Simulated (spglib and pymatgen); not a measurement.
# Li$_{2}$Mg in C2/m

```cif
data_Li8Mg4
_chemical_formula_sum 'Li8 Mg4'
_space_group_name_H-M_alt 'C2/m'
_space_group_IT_number 12
_space_group_name_Hall '-C 2y'
_cell_length_a 11.28778
_cell_length_b 3.10847
_cell_length_c 7.27964
_cell_angle_alpha 90.000
_cell_angle_beta 106.608
_cell_angle_gamma 90.000
loop_
_atom_site_label
_atom_site_type_symbol
_atom_site_symmetry_multiplicity
_atom_site_Wyckoff_symbol
_atom_site_fract_x
_atom_site_fract_y
_atom_site_fract_z
_atom_site_occupancy
Li1 Li 4 i 0.19306 0.00000 0.63641 1
Li2 Li 4 i 0.14213 0.00000 0.03350 1
Mg1 Mg 4 i 0.02481 0.50000 0.29685 1
```

### Question
How many optical modes are there at Γ, of which symmetry, and which show in IR and Raman spectra?

### Answer
Point group 2/m, 6 atoms in the primitive cell, 18 modes. Γ = 6Ag + 3Bg + 3Au + 6Bu. Acoustic: Au + 2Bu. IR active: 2Au + 4Bu. Raman active: 6Ag + 3Bg. Silent: none. (Labels as in phonopy's character tables, standard setting.)

Coordinates from mp-1094601 of the Materials Project (computed, not measured). Worked out with spglib and pymatgen to 0.01 Å.
